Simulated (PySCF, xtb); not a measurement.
Homolysis of single bonds, series Al CH3-NH2. Isolated molecules, 0 K electronic values unless said otherwise. Strings in code marks are SMILES.

Quantity: homolytic bond dissociation enthalpy at 298 K (no spin–orbit term), in kJ/mol. Enthalpy corrections at 298 K come from GFN2-xTB frequencies (xtb).

Level 1: B3LYP/3-21G // B3LYP-D3(BJ)/def2-TZVP (PySCF)
Level 2: B3LYP/6-311+G** // B3LYP-D3(BJ)/def2-TZVP (PySCF)
Level 3: M06-2X/6-31G* // B3LYP-D3(BJ)/def2-TZVP (PySCF)
Level 4: HF/STO-3G // B3LYP-D3(BJ)/def2-TZVP (PySCF)

```
species                                                                    level 1  level 2  level 3  level 4
-------------------------------------------------------------------------  -------  -------  -------  -------
Al–N bond of `[CH3][Al]([NH2])[NH2]`, giving `[CH3][Al][NH2]` and `[NH2]`    452.0    423.3    442.5    441.7
N–Al bond of `[NH2][Al]([NH2])[NH2]`, giving `[NH2]` and `[NH2][Al][NH2]`    446.8    421.4    438.9    435.3
C–Al bond of `[CH3][Al]([NH2])[NH2]`, giving `[CH3]` and `[NH2][Al][NH2]`    351.1    331.1    355.0    441.4
```
